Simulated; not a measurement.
Worked example: self-consistent single point of ZrO2 (P4_2/nmc, 6 atoms in the cell) in the unnamed code.

Computed with HSE06, default PAW files made with PBE (plane waves; the unnamed code).

```xyz
6
Lattice="3.5134 0.0000 0.0000 0.0000 3.5134 0.0000 0.0000 0.0000 5.0992" Properties=species:S:1:pos:R:3 pbc="T T T"
Zr     0.0000     0.0000     0.0000
Zr     1.7567     1.7567     2.5496
O      0.0000     1.7567     1.5388
O      0.0000     1.7567     4.0884
O      1.7567     0.0000     1.0108
O      1.7567     0.0000     3.5604
```

Reference input (self-consistent single point, DFT, HSE06, plane waves, default PAW files made with PBE): basis.ecutwfc = 420 eV; kpoints.mp_grid.grid = 5 5 3; hamiltonian.xc = hse06; hamiltonian.pseudopotentials = {kind: paw} (the program's default PAW files); scf.occupations.method = fermi_dirac; scf.occupations.width = 0.02 eV. This run's input differs from it in these lines:

Input for the unnamed code:
```diff
@@ -13,3 +13,3 @@
 basis:
-  ecutwfc: 420.0
+  ecutwfc: 295.0
 kpoints:
```

Log, with long lists cut:

```
   [... inner SCF lines left out ...]
SCF 1 stopped early in 4 iterations: F = -10645.282454 eV  dr2 = 4.79e-4
Functional: x = pbe(κ = 0.804, μ = 0.2195149727645171) + 0.25 (exact − pbe) at short range (hse, ω = 0.20786987370883472 Å⁻¹), c = pbe(β = 0.06672455060314922); HSE06 as pw.x's `hse` composes it (authors' and Libxc's form: `xc: wpbeh`)
Exchange kernel: α = 0.2500, screened, ω = 0.2079 Å⁻¹, Wigner–Seitz truncation, v(0) = 1037.5243 eV·Å³, q-mesh 5×5×3, nearest image of the exchange supercell L = 15.30 Å, pair-density grid 18×18×24, without the augmentation charges, whose exchange [...]
   [... lines left out ...]
hybrid outer 2: dexx = +2.022e-6 eV, tail = 1.95e-8 eV, Δε = 3.00e-3 eV (about 5.51e-5 eV left of the loop's levels), ΔF = 1.88e-2 eV/Å (tail 1.59e-3)
Exchange kernel: α = 0.2500, screened, ω = 0.2079 Å⁻¹, Wigner–Seitz truncation, v(0) = 1037.5243 eV·Å³, q-mesh 5×5×3, nearest image of the exchange supercell L = 15.30 Å, pair-density grid 18×18×24, without the augmentation charges, whose exchange [...]
SCF 4 converged in 2 iterations: F = -10650.003676 eV  dr2 = 2.62e-10
hybrid outer 3: dexx = +1.432e-9 eV, tail = 6.46e-10 eV, Δε = 8.70e-5 eV (about 1.46e-5 eV left of the loop's levels), ΔF = 8.37e-5 eV/Å (tail 2.95e-4)
hybrid SCF converged: 3 outer / 14 inner (+4 warm-up), last move |dexx| = 1.43e-9 eV, tail = 6.46e-10 eV
Stability not checked (fock_operator)
Free energy (F): -10650.003676 eV
Frozen-core exchange: fock
Internal energy: -10650.003676 eV  (E = F + TS)
E sigma→0 (E₀):  -10650.003676 eV
Fermi energy:    14.196564 eV
--- Forces (eV/Å), atoms counted from 1 ---
  atom   1  Zr     0.00000000     0.00000000     0.00000000
  atom   2  Zr     0.00000000     0.00000000     0.00000000
  atom   3  O      0.00000000     0.00000000    -0.20025395
  atom   4  O      0.00000000     0.00000000    -0.20025395
  atom   5  O      0.00000000     0.00000000     0.20025395
  atom   6  O      0.00000000     0.00000000     0.20025395
--- Stress (GPa, compression-positive) ---
       18.269971       0.000000       0.000000
        0.000000      18.269971       0.000000
        0.000000       0.000000      16.174920
  P = ⅓ Tr σ = 17.5716 GPa (175.716 kbar)
  The stress holds the Pulay correction. Without it, at fixed plane waves, as pw.x and ABINIT print it: P = -12.1929 GPa
```

The run converged, with 18 iterations in all over 4 SCF loops. Against the reference run the free energy rises by 326 meV/atom, the pressure goes from 17.82 to 17.57 GPa, the largest force goes from 0.361 to 0.200 eV/Å and the gap on the mesh moves little (5.965 to 5.973 eV).

The starting cell comes from a database of computed structures (which also holds hypothetical and non-ambient phases and stackings), without a prior relaxation at this level. Its lattice was rescaled by a random factor within 2.5 % of one. The unnamed code's pressure includes its estimate of the finite-basis (Pulay) stress. Without the estimate this run gives -12.19 GPa. The cutoff lies below the one recommended for these files.
